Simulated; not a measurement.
**PbSe: a form to analyse**

An unreduced description of a crystal follows.

```
CELL_PARAMETERS angstrom
     -2.15371     3.73033     0.00000
     -2.15371     3.73033     7.58696
      4.30742     0.00000     7.58696
ATOMIC_POSITIONS crystal
  Pb 0.17912 0.89841 0.69324
  Pb 0.67912 0.39841 0.69324
  Se 0.92912 0.81508 0.02657
  Se 0.42912 0.98174 0.35991
```

Task: Reduce this cell to its standard setting and name the space group.

Result: Hexagonal, point group 6/mmm, Pearson symbol hP4, NiAs type structure; the primitive cell holds 4 atoms. Sites, in one of the equivalent choices of origin:

Space group P6₃/mmc (No. 194); a = b = 4.307 Å, c = 7.587 Å, α = β = 90.00°, γ = 120.00°

| atom | site | symmetry | x | y | z |
|---|---|---|---|---|---|
| Pb | 2a | -3m. | 0.0000 | 0.0000 | 0.0000 |
| Se | 2c | -6m2 | 0.3333 | 0.6667 | 0.2500 |

The structure was relaxed: PBE, not spin-polarised, no dispersion term. This is a model phase: the elements were set into a structure type, and it need not exist. Analysis: spglib and pymatgen, 0.01 Å.
